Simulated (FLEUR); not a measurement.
Convergence series on GdGa₂ (P6/mmm, 3 atoms in the cell)

```xyz
3
Lattice="4.2479 0.0000 0.0000 -2.1240 3.6788 0.0000 0.0000 0.0000 4.2302" Properties=species:S:1:pos:R:3 pbc="T T T"
Gd     0.0000     0.0000     0.0000
Ga     2.1240     1.2263     2.1151
Ga     0.0000     2.4525     2.1151
```
Moments meant for the start (each program seeds them in its own way; μB, in the order of the atoms Gd Ga Ga): 7.0 0.0 0.0.

Method of the run: LDA (Vosko-Wilk-Nusair), all-electron FLAPW (FLEUR), scalar-relativistic valence in FLEUR.

The starting cell comes from a database of computed structures (which also holds hypothetical and non-ambient phases and stackings), without a prior relaxation at this level. Its lattice was rescaled by a random factor within 2.5 % of one. With one magnetic atom in the cell only a parallel order is possible. With U or open f shells several self-consistent states can exist. The f electrons are in the valence without U or exact exchange, which can misplace them near the Fermi level. Spin-orbit terms, which matter for f shells, are left out. Values depend on the basis (sphere radii, cutoffs, local orbitals), which need not be converged.

Held fixed: Kmax = 4 1/bohr; GmaxXC = 20 1/bohr; xcFunctional = vwn; jspins = 2; l_soc = F; mode = hist; fermiSmearingEnergy = 0.00367493 Htr; inpgen gamma flag = false; Gmax = 20 1/bohr; numbands = 0; maxIterBroyd = 15; imix = Anderson; alpha = 0.05; precondParam = 0; minDistance = 1e-05 me/bohr^3; ctail = T; kcrel = 0; coretail_lmax = 0; theta = 0.

ΔF is the free energy per atom less that of the last row (9 9 8).

| kpt_div | ΔF (meV/atom) | size of the net moment (μB/atom) | k-points | basis size | rough core time (s) |
|---|---|---|---|---|---|
| 1 1 1 | 3038.3 | 2.62 | 1 | 467 | 40 |
| 2 2 2 | -84.1 | 2.45 | 2 | 487 | 40 |
| 3 3 3 | 107.8 | 2.43 | 6 | 489 | 60 |
| 4 4 3 | 2.7 | 2.38 | 12 | 487 | 80 |
| 5 5 5 | 3.5 | 2.36 | 15 | 490 | 90 |
| 6 6 5 | 3.8 | 2.38 | 36 | 488 | 200 |
| 7 7 6 | -1.99 | 2.35 | 24 | 490 | 100 |
| 9 9 8 | 0.00 | 2.36 | 48 | 492 | 200 |

Energy within 10 meV/atom of the last row: from kpt_div = 4 4 3 on; the one before it is off by 110 meV/atom.

Size of the net moment within 0.05 μB/atom of the last row: from kpt_div = 4 4 3 on; the one before it is off by 0.072 μB/atom. The value it settles on is 2.4 μB/atom at this level of theory and with the other settings as held.
